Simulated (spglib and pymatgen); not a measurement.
## SmMgPt in P-62m

Space group P-62m (No. 189); a = b = 7.4466 Å, c = 4.1146 Å, α = β = 90.00°, γ = 120.00°

| atom | site | symmetry | x | y | z |
|---|---|---|---|---|---|
| Sm | 3f | m2m | 0.0000 | 0.4114 | 0.0000 |
| Mg | 3g | m2m | 0.2416 | 0.2416 | 0.5000 |
| Pt | 1a | -62m | 0.0000 | 0.0000 | 0.0000 |
| Pt | 2d | -6.. | 0.3333 | 0.6667 | 0.5000 |

### Question
Expand the sites to the full conventional cell.

### Answer
9 atoms, in fractional coordinates:

```json
[
 {"atom": "Sm", "x": "0.0000", "y": "0.4114", "z": "0.0000"},
 {"atom": "Sm", "x": "0.4114", "y": "0.0000", "z": "0.0000"},
 {"atom": "Sm", "x": "0.5886", "y": "0.5886", "z": "0.0000"},
 {"atom": "Mg", "x": "0.0000", "y": "0.7584", "z": "0.5000"},
 {"atom": "Mg", "x": "0.2416", "y": "0.2416", "z": "0.5000"},
 {"atom": "Mg", "x": "0.7584", "y": "0.0000", "z": "0.5000"},
 {"atom": "Pt", "x": "0.0000", "y": "0.0000", "z": "0.0000"},
 {"atom": "Pt", "x": "0.3333", "y": "0.6667", "z": "0.5000"},
 {"atom": "Pt", "x": "0.6667", "y": "0.3333", "z": "0.5000"}
]
```

Structure: Materials Project mp-16645, relaxed with DFT. Analysis: spglib and pymatgen, 0.01 Å.
